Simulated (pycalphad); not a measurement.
Source of the numbers: pycalphad with the COST 507 light-alloy database (1999); pressure 1 atm. The database dates from 1999; later assessments differ in places, in temperatures and in the compounds included. Amounts are mole fractions of atoms.

Question: Give the equilibrium state of Cu-92.4Zn (at.%) at 417 °C.

Answer: hcp, fraction 0.535, with 87.4 Zn at.%; hcp (Zn), fraction 0.465, with 98.1 Zn at.%.

Question: Give the equilibrium state of Cu-92.4Zn (at.%) at 437 °C.

Answer: liquid, fraction 0.504, with 97.9 Zn at.%; hcp, fraction 0.496, with 86.8 Zn at.%.

In Cu-Zn the hcp model also describes the ε phase near CuZn₄.
